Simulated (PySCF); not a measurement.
C₂H₉NOSi₂, SMILES C1O[Si@H](N)[SiH2]C1.

Geometry: PBE0-D3(BJ)/def2-SVP. The structure was generated by enumeration; whether it is a known compound was not checked. Other conformers were not sampled.

Two levels are set side by side: TDA-PBE/def2-SVPD (PySCF) and TDA-PBE0/def2-SVPD (PySCF). Vertical, same geometry. The lowest singlet is HOMO→LUMO 95 % with PBE and HOMO→LUMO 95 % with the other functional; states are paired by order. Differences are taken from unrounded values.

```tsv
quantity	TDA-PBE0
lowest singlet excitation (eV)	6.04
lowest triplet excitation (TDA) (eV)	5.35
```

Problem. What does TDA-PBE give, and how far is it from TDA-PBE0? (An estimate is asked for; the answer gives what the named calculation found.)

Solution. 
```csv
quantity,TDA-PBE,TDA-PBE minus TDA-PBE0
lowest singlet excitation (eV),5.37,-0.67
lowest triplet excitation (TDA) (eV),4.95,-0.40
```

Functionals without exact exchange tend to place singlet excitations lower, as here. Differences between two approximate levels are no errors against the true value.

Rough cost on one machine, each run with all the roots and properties that it gave: TDA-PBE0 against TDA-PBE about 3 times.
